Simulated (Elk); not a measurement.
A self-consistent single point of BeBr2 (Fm-3m, 3 atoms in the cell) with Elk.

Method: LDA (PW92), all-electron FP-LAPW, Elk's shipped species files, LAPW+lo basis in Elk.

```yaml
crystal:
  lattice:
    - [0.00000, 2.74493, 2.74493]
    - [2.74493, 0.00000, 2.74493]
    - [2.74493, 2.74493, 0.00000]
  atoms:
    - { symbol: Be, position: [0.00000, 0.00000, 0.00000] }
    - { symbol: Br, position: [0.25000, 0.25000, 0.25000] }
    - { symbol: Br, position: [0.75000, 0.75000, 0.75000] }
```

Reference input (self-consistent single point, DFT, PBE, all-electron FP-LAPW, Elk's shipped species files, LAPW+lo basis): xctype = 20; rgkmax = 8; stype = 0; swidth = 0.00499791 Ha; ngridk = 5 5 5; gmaxvr = 14 1/bohr; nxoapwlo = 1. This run's input differs from it in these lines:

```diff
@@ -4,3 +4,3 @@
 xctype
-  20
+  3
```

Log, with long lists cut:

```
│ Self-consistent loop started │
│ Loop number : 1 │
 total energy                :     -5236.93946877
│ Loop number : 2 │
 total energy                :     -5236.78387939
RMS change in Kohn-Sham potential (target) :   0.1539960943     (  0.1000000000E-05)
Absolute change in total energy (target)   :   0.1555893762     (  0.1000000000E-03)
│ Loop number : 3 │
 total energy                :     -5230.00991671
RMS change in Kohn-Sham potential (target) :   0.8692611781E-01 (  0.1000000000E-05)
Absolute change in total energy (target)   :    6.812860026     (  0.1000000000E-03)
│ Loop number : 4 │
   [... lines left out ...]
Absolute change in total energy (target)   :   0.7242066422E-03 (  0.1000000000E-03)
│ Loop number : 13 │
 total energy                :     -5221.23521956
RMS change in Kohn-Sham potential (target) :   0.8782936465E-07 (  0.1000000000E-05)
Absolute change in total energy (target)   :   0.1787811125E-03 (  0.1000000000E-03)
│ Loop number : 14 │
 total energy                :     -5221.23522223
RMS change in Kohn-Sham potential (target) :   0.1547279336E-07 (  0.1000000000E-05)
Absolute change in total energy (target)   :   0.4202376294E-04 (  0.1000000000E-03)
Convergence targets achieved

│ Loop number : 15 │

Energies :
 Fermi                       :     0.383221908540
 total energy                :     -5221.23522186

Density of states at Fermi energy :    22.52187118
 (states/Hartree/unit cell)

Estimated indirect band gap :   0.7117441246E-02
 from k-point      4 to k-point      9
Estimated direct band gap   :   0.5261930685E-01
 at k-point     10

Charges :
 core                        :    38.00000000
 valence                     :    36.00000000
 interstitial                :    3.635983895
 muffin-tins (core leakage)
  species :    1 (Be)
   atom    1                 :    2.720440918     (  0.1213593135E-02)
  species :    2 (Br)
   atom    1                 :    33.82178759     (  0.2478303293E-04)
   atom    2                 :    33.82178759     (  0.2478303293E-04)
 total in muffin-tins        :    70.36401611
 total calculated charge     :    73.97685844
 total charge                :    74.00000000
 error                       :   0.2314155611E-01

│ Self-consistent loop stopped │
```

The run converged in 15 iterations. The count includes the last loop, which Elk runs after its targets are met. 

The starting cell was generated: these elements placed on a structure prototype, without a prior relaxation; it need not be a known phase or ordering of this composition. Its lattice was rescaled by a random factor within 2.5 % of one. Values depend on the basis (sphere radii, cutoffs, local orbitals), which need not be converged. The run gives no clean gap (levels at the Fermi energy touch, overlap or are partly filled at this smearing), which alone does not show that the compound is a metal. The log's line on a gap gives a spacing of levels on this mesh, which the program prints for metals too.
